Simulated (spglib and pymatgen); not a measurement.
Space group Pnma (No. 62); a = 7.173 Å, b = 9.118 Å, c = 6.394 Å, α = 90.00°, β = 90.00°, γ = 90.00°

```tsv
atom	site	symmetry	x	y	z
Ho	8d	1	0.1753	0.0630	0.1776
Ho	4c	.m.	0.0366	0.2500	0.6273
Ir	4c	.m.	0.3864	0.2500	0.4624
```

In the conventional cell, repeated periodically, the Ho atom at (0.1753, 0.0630, 0.1776) of the first cell is removed; no atom relaxes.

Q: Give the symmetry of the changed crystal and its independent sites.

A: Triclinic, point group 1 (order 1, from 8), Pearson symbol aP15. Sites in one of the equivalent settings:

Space group P1 (No. 1); a = 6.3944 Å, b = 7.1729 Å, c = 9.1178 Å, α = 90.00°, β = 90.00°, γ = 90.00°

```csv
atom,site,symmetry,x,y,z
Ho,1a,1,0.3224,0.6753,0.0630
Ho,1a,1,0.6776,0.3247,0.9370
Ho,1a,1,0.8224,0.8247,0.9370
Ho,1a,1,0.1776,0.1753,0.4371
Ho,1a,1,0.8224,0.8247,0.5630
Ho,1a,1,0.6776,0.3247,0.5630
Ho,1a,1,0.3224,0.6753,0.4371
Ho,1a,1,0.8727,0.5366,0.2500
Ho,1a,1,0.1273,0.4634,0.7500
Ho,1a,1,0.3727,0.9634,0.7500
Ho,1a,1,0.6273,0.0366,0.2500
Ir,1a,1,0.0376,0.8864,0.2500
Ir,1a,1,0.9624,0.1136,0.7500
Ir,1a,1,0.5376,0.6136,0.7500
Ir,1a,1,0.4624,0.3864,0.2500
```

Coordinates from mp-1189120 of the Materials Project (computed, not measured). Worked out with spglib and pymatgen to 0.01 Å.
